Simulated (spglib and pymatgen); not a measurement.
Simulated powder pattern, Fe Kα, λ = 1.93735 Å (kinematic, ideal powder, no thermal factors, no anomalous dispersion; the 14 strongest lines at most, above 1 %, up to 2θ = 90°):

| 2θ (°) | I/Imax (%) |
|---|---|
| 28.02 | 33 |
| 28.19 | 33 |
| 28.23 | 35 |
| 39.94 | 51 |
| 40.20 | 100 |
| 40.32 | 100 |
| 40.39 | 42 |
| 49.63 | 32 |
| 50.01 | 23 |
| 57.93 | 23 |
| 58.38 | 27 |
| 72.63 | 22 |
| 72.88 | 23 |
| 73.08 | 22 |

Problem. Which structure gives this pattern?
A) La3FeO6, Cmc2₁ (No. 36), a = 9.3855 Å, b = 11.8085 Å, c = 5.6967 Å, α = β = γ = 90.00°
B) TiFeO3, P-1 (No. 2), a = 5.1308 Å, b = 5.1394 Å, c = 5.5542 Å, α = 91.59°, β = 115.58°, γ = 119.41°
C) FeBiO3, C2/m (No. 12), a = 17.8871 Å, b = 7.9448 Å, c = 5.6115 Å, α = γ = 90.00°, β = 107.95°
D) FePO4, P6₄22 (No. 181), a = b = 5.3138 Å, c = 11.7111 Å, α = β = 90.00°, γ = 120.00°

Solution. C, FeBiO3, C2/m (No. 12), a = 17.8871 Å, b = 7.9448 Å, c = 5.6115 Å, α = γ = 90.00°, β = 107.95°

Other candidates: La3FeO6, DFT-relaxed, Materials Project mp-1180667; TiFeO3, DFT-relaxed, Materials Project mp-1277107; FePO4, DFT-relaxed, Materials Project mp-19752.

Structure: Materials Project mp-1193035, relaxed with DFT. Analysis: spglib and pymatgen, 0.01 Å.
